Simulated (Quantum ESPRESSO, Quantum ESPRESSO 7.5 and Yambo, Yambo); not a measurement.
# TeAsI (1T monolayer (Janus)): G0W0 with Yambo, start to end

Wanted: ground state, empty states, screening and self-energy for TeAsI (1T monolayer (Janus)).

Calculated with Quantum ESPRESSO 7.5 and Yambo 5.3.0; PBE and many-body steps on it, plane waves.

Report form: the programs' logs are mostly left out.

## Step 1: The structure

The cell holds 3 atoms: 1 As, 1 Te and 1 I. Cell: a = 4.092 Å, b = 4.092 Å, c = 15.000 Å, α = 90.0°, β = 90.0°, γ = 120.0°. Vacuum lies along c.

The structure was relaxed with PBE. The runs that relaxed it are not among those shown. Spin-orbit coupling is left out unless a step names it.

## Step 2: Ground state

This step: Quantum ESPRESSO 7.5; DFT, PBE, plane waves, norm-conserving pseudopotentials.

The ground-state density comes first.

Contents of pw.in:

```
&control
  calculation = 'scf'
  prefix = 'x'
  outdir = 'o'
  pseudo_dir = 'pseudo'
/
&system
  ibrav = 0
  nat = 3
  ntyp = 3
  ecutwfc = 100.0
  nbnd = 41
  force_symmorphic = .true.
/
&electrons
  conv_thr = 1e-10
  electron_maxstep = 80
  mixing_beta = 0.5
/
ATOMIC_SPECIES
  As 74.922 As.upf
  Te 127.6 Te.upf
  I 126.9 I.upf
CELL_PARAMETERS angstrom
  4.0919139812 0.0000000002 0.0000000000
  -2.0459569908 3.5437014577 0.0000000000
  0.0000000000 0.0000000000 15.0000000000
ATOMIC_POSITIONS crystal
  As 0.0000000000 0.0000000000 0.5080616541
  Te 0.3333333333 0.6666666667 0.6115299194
  I 0.6666666667 0.3333333333 0.3804084265
K_POINTS automatic
  9 9 1 0 0 0
```

Run with:

```bash
OMP_NUM_THREADS=1 mpirun -n 4 pw.x -nk 4 -in pw.in > pw.out
```

Elapsed: 52 s, on 4 MPI ranks of Arm Neoverse V2, shared host; peak memory 1.2 GiB; 3.4 min of CPU time.

Numbers from this step:

- total energy: -24449.6544 eV
- gap: 1.268 eV
- k of the valence top: 0.1111, 0.1111, 0
- k of the conduction bottom: 0, 0, 0
- least direct gap: 1.582 eV

The gap is indirect, with the least direct gap 0.31 eV higher.

## Step 3: Bands along the symmetry lines

Levels along a band path, at the cheap level, show where the edges lie and whether the meshes to come will hold them.

Contents of pw.in:

```
&control
  calculation = 'bands'
  prefix = 'x'
  outdir = 'o'
  pseudo_dir = 'pseudo'
/
&system
  ibrav = 0
  nat = 3
  ntyp = 3
  ecutwfc = 100.0
  nbnd = 42
  force_symmorphic = .true.
/
&electrons
  conv_thr = 1e-9
  electron_maxstep = 80
  diago_full_acc = .true.
  diago_thr_init = 5e-6
/
ATOMIC_SPECIES
  As 74.922 As.upf
  Te 127.6 Te.upf
  I 126.9 I.upf
CELL_PARAMETERS angstrom
  4.0919139812 0.0000000002 0.0000000000
  -2.0459569908 3.5437014577 0.0000000000
  0.0000000000 0.0000000000 15.0000000000
ATOMIC_POSITIONS crystal
  As 0.0000000000 0.0000000000 0.5080616541
  Te 0.3333333333 0.6666666667 0.6115299194
  I 0.6666666667 0.3333333333 0.3804084265
K_POINTS crystal
  25
  0.00000000 0.00000000 0.00000000 1
  0.06250000 0.00000000 0.00000000 1
  0.12500000 0.00000000 0.00000000 1
  0.18750000 0.00000000 0.00000000 1
  0.25000000 0.00000000 0.00000000 1
  0.31250000 0.00000000 0.00000000 1
  0.37500000 0.00000000 0.00000000 1
  0.43750000 0.00000000 0.00000000 1
  0.50000000 0.00000000 0.00000000 1
  0.47916667 0.04166667 0.00000000 1
  0.45833333 0.08333333 0.00000000 1
  0.43750000 0.12500000 0.00000000 1
  0.41666666 0.16666666 0.00000000 1
  0.39583333 0.20833333 0.00000000 1
  0.37500000 0.25000000 0.00000000 1
  0.35416666 0.29166666 0.00000000 1
  0.33333333 0.33333333 0.00000000 1
  0.29166666 0.29166666 0.00000000 1
  0.25000000 0.25000000 0.00000000 1
  0.20833333 0.20833333 0.00000000 1
  0.16666666 0.16666666 0.00000000 1
  0.12500000 0.12500000 0.00000000 1
  0.08333333 0.08333333 0.00000000 1
  0.04166667 0.04166667 0.00000000 1
  0.00000000 0.00000000 0.00000000 1
```

Wall time 26 s (4 MPI ranks); peak memory 0.98 GiB; 1.7 min of CPU time.

Numbers from this step:

- gap: 1.259 eV
- k of the valence top: 0.0833, 0.0833, 0
- k of the conduction bottom: 0, 0, 0
- least direct gap: 1.531 eV

The gap is 1.259 eV, −0.008 eV from the run before at this level.

The electronic bands at the labelled points (eV, zero at the top of the highest filled band):

```
  point  band 33  band 34  band 35  band 36  band 37  band 38  band 39  band 40
      Γ    -1.47    -0.71    -0.47    -0.47     1.26     1.88     1.88     4.54
halfway    -2.37    -1.38    -0.53    -0.44     1.85     2.53     2.89     5.18
      M    -2.91    -1.71    -0.99    -0.80     1.87     2.89     3.12     4.82
halfway    -3.04    -1.44    -1.33    -0.59     2.30     2.88     3.20     5.46
      K    -3.59    -1.40    -1.30    -0.68     2.57     3.11     3.19     6.97
halfway    -2.22    -1.39    -0.98    -0.13     1.91     2.78     2.90     5.39
      Γ    -1.47    -0.71    -0.47    -0.47     1.26     1.88     1.88     4.54
```

## Step 4: Empty states on the mesh, 6×6×1 mesh, 107 bands

The sums over transitions need many empty states on a uniform mesh; this step solves for them.

Contents of pw.in:

```
&control
  calculation = 'nscf'
  prefix = 'x'
  outdir = 'o'
  pseudo_dir = 'pseudo'
/
&system
  ibrav = 0
  nat = 3
  ntyp = 3
  ecutwfc = 100.0
  nbnd = 107
  force_symmorphic = .true.
/
&electrons
  conv_thr = 1e-9
  electron_maxstep = 80
  diago_full_acc = .true.
  diago_thr_init = 5e-6
/
ATOMIC_SPECIES
  As 74.922 As.upf
  Te 127.6 Te.upf
  I 126.9 I.upf
CELL_PARAMETERS angstrom
  4.0919139812 0.0000000002 0.0000000000
  -2.0459569908 3.5437014577 0.0000000000
  0.0000000000 0.0000000000 15.0000000000
ATOMIC_POSITIONS crystal
  As 0.0000000000 0.0000000000 0.5080616541
  Te 0.3333333333 0.6666666667 0.6115299194
  I 0.6666666667 0.3333333333 0.3804084265
K_POINTS automatic
  6 6 1 0 0 0
```

Elapsed: 53 s, on 4 MPI ranks; peak memory 1.4 GiB.

Numbers from this step:

```
gap                                                           : 1.295 eV
k of the valence top                                          : 0, 0.1667, 0
k of the conduction bottom                                    : 0, 0, 0
least direct gap                                              : 1.570 eV
k points computed                                             : 7
lowest point of the top converged band, above the valence top : 26.68 eV
```

On this mesh the gap is 1.295 eV.

## Step 5: Conversion and set-up

This step: Yambo 5.3.0; conversion and set-up on PBE, plane waves, norm-conserving pseudopotentials.

The states are converted to the many-body program's format and the q mesh is built.

Run with:

```bash
(cd o/x.save; p2y > p2y.log; mv SAVE ../..); yambo > setup.log
```

## Step 6: Screening and self-energy, 6×6×1 mesh, 107 bands, screening to 74.8 eV

G0W0 replaces the xc potential by the self-energy, built once from these orbitals. Only a window of levels is corrected, while the sums run over the empty bands that the input names.

This step: G0W0 on PBE, plane waves, norm-conserving pseudopotentials.

Contents of gw1.in:

```
HF_and_locXC
gw0
dyson
ppa
em1d
rim_cut
rim_w
RandQpts= 3000000
RandGvec= 100 RL
CUTGeo= "slab z"
RandGvecW= 9 RL
EXXRLvcs= 100 Ry
VXCRLvcs= 400 Ry
Chimod= "HARTREE"
% BndsRnXp
 1 | 107 |
%
NGsBlkXp= 5.5 Ry
% LongDrXp
 1 | 1 | 0 |
%
% GbndRnge
 1 | 107 |
%
DysSolver= "n"
ExtendOut
PPAPntXp= 27.21138 eV
% QPkrange
 2 | 2 | 35 | 38 |
 1 | 1 | 35 | 38 |
%
```

Run with:

```bash
OMP_NUM_THREADS=1 mpirun -n 4 yambo -F gw1.in -J gw1 -C gw1 > gw1.log
```

Numbers from this step:

| Quantity | Value |
| --- | --- |
| G0W0 gap on the points computed | 2.103 eV |
| starting gap on the mesh | 1.295 eV |
| k of the valence top | 0, 0.1667, 0 |
| k of the conduction bottom | 0, 0, 0 |
| least direct G0W0 gap on the computed points | 2.361 eV |
| Z at the valence top | 0.7202 |
| Z at the conduction bottom | 0.7221 |

The gap on the mesh goes from 1.30 eV to 2.10 eV, a correction of +0.81 eV. The start differs from the 1.27 eV found before because the two sample other k points.

Limits: finite bands, cutoff and mesh; no spin-orbit coupling. v1 is the top filled band, c1 the lowest empty one. Levels before and after the correction, in eV, zero at the valence-band top of each column:

```
           conduction bottom  valence top
Kohn-Sham               1.30         0.00
     G0W0               2.10         0.00
```

```
                    level  energy (eV)
Kohn-Sham         Γ v2-v1       -0.430
Kohn-Sham            Γ c1        1.295
Kohn-Sham            Γ c2        1.917
Kohn-Sham  (0 0.167 0) v2       -0.400
Kohn-Sham  (0 0.167 0) v1        0.000
Kohn-Sham  (0 0.167 0) c1        1.570
Kohn-Sham  (0 0.167 0) c2        2.271
     G0W0         Γ v2-v1       -0.472
     G0W0            Γ c1        2.103
     G0W0            Γ c2        2.766
     G0W0  (0 0.167 0) v2       -0.438
     G0W0  (0 0.167 0) v1        0.000
     G0W0  (0 0.167 0) c1        2.361
     G0W0  (0 0.167 0) c2        3.161
```

## Step 7: Where the time went

Times are wall times on the hardware named with each run, good to a factor of about two.

```
                          step     time  memory (GiB)
                  ground state     52 s           1.2
bands along the symmetry lines     26 s          0.98
      empty states on the mesh     53 s           1.4
```

## Step 8: Results

- PBE gap: 1.26 eV, indirect
- G0W0 gap on the mesh: 2.10 eV
- G0W0 gap over the zone (rigid shift): 2.07 eV
- GW settings: 6×6×1 mesh, 107 bands, screening to 74.8 eV, Godby-Needs plasmon pole
- known limits: not at the basis limit; no spin-orbit coupling

**Reading.** G0W0 moves the gap on the mesh from 1.30 eV to 2.10 eV (+0.81 eV), with Z of 0.72 and 0.72 at the edges. The mesh misses the band edges by 0.04 eV in all; a rigid shift gives 2.07 eV for the zone. Only 2 of the mesh's irreducible points were corrected, so a valley elsewhere could overtake. The dearest step here is «screening and self-energy». Bands and cutoff are finite, so the gap is not at the basis limit. The miss can reach some tenths of an eV and take either sign; the mesh is an error of its own. In the G0W0 run levels were corrected at 2 k points alone, so a gap called «on the mesh» is the least over those, and an edge elsewhere would be missed. The many-body steps are scalar-relativistic: spin-orbit coupling is not in them.

[Paths, hosts, dates, memory and timing lines, banners, echoed tables and standing remarks are left out of the program output.]

[Logs are printed without paths, hosts, clocks, repeated set-up lines and the standing remarks that a program may print on its own settings, such as how far it seeks lower states.]

[Runs of the session that timed out or met a known fault of the program may be left out.]

[Hosts, paths, dates, database ids (printed as entryN), source tags and the programs' standing remarks are cut or masked in the printed files.]
